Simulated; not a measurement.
These are frozen-core CCSD(T)/cc-pVTZ // PBE-D3(BJ)/def2-TZVP in values and carry that method's errors.

Input for the program:
```yaml
crystal:
  periodic: [false, false, false]
  atoms:
    - { symbol: S, position_ang: [1.349668, -0.957303, -0.313139] }
    - { symbol: Si, position_ang: [-0.003785, 0.620364, 0.275936] }
    - { symbol: S, position_ang: [-1.985759, 0.029726, -0.291592] }
    - { symbol: H, position_ang: [2.386937, -0.463976, 0.407666] }
    - { symbol: H, position_ang: [0.209717, 1.88806, -0.509594] }
    - { symbol: H, position_ang: [-1.956778, -1.116872, 0.430722] }
basis:
  gaussian: { orbitals: cc-pVTZ }
correlation:
  method: ccsd_t
magnetization:
  spin_polarized: true
  initial_magnetization: 1
```

Output:

```
Functional definition: HF
824 factors; integrals over basis functions are off by at most 7.7e-4 eV
mean field evaluation 1: about -29544.8620 eV, gradient 1.2e1 eV
mean field evaluation 2: about -29544.8735 eV, gradient 1.2e1 eV
mean field evaluation 4: about -29546.4281 eV, gradient 2.2e0 eV
mean field evaluation 8: about -29546.5111 eV, gradient 2.5e-3 eV
mean field evaluation 16: about -29546.4942 eV, gradient 2.6e-1 eV
mean field -29546.51113449 eV, -1085.8142568479 hartree, gradient 6.8e-6 eV, S^2 0.758971; 0 other end points of the search recorded, 0 dependent functions left out
15 core orbitals not correlated
reference -29546.51113449 eV, -1085.8142568479 hartree; 10, 9 occupied and 119, 120 virtual orbitals, 824 factors
second order -12.41411066 eV of doubles, -0.00000000 eV of singles
cycle   1  -13.29119748 eV  change   -8.8e-1 eV  update   8.6e-2
cycle   2  -13.67089771 eV  change   -3.8e-1 eV  update   2.8e-2
cycle   3  -13.73159145 eV  change   -6.1e-2 eV  update   1.4e-2
cycle   4  -13.72728273 eV  change    4.3e-3 eV  update   5.9e-3
cycle   5  -13.72642642 eV  change    8.6e-4 eV  update   2.9e-3
cycle   6  -13.72679664 eV  change   -3.7e-4 eV  update   1.3e-3
cycle   7  -13.72715913 eV  change   -3.6e-4 eV  update   4.9e-4
cycle   8  -13.72733198 eV  change   -1.7e-4 eV  update   2.0e-4
cycle   9  -13.72730364 eV  change    2.8e-5 eV  update   8.1e-5
cycle  10  -13.72727696 eV  change    2.7e-5 eV  update   3.2e-5
cycle  11  -13.72728559 eV  change   -8.6e-6 eV  update   1.4e-5
perturbative correction -0.63897622 eV, -0.0234819429 hartree
Total energy: -29560.87739630 eV, -1086.3422072316 hartree
```

Cost: about 60 core-seconds (a rough figure).
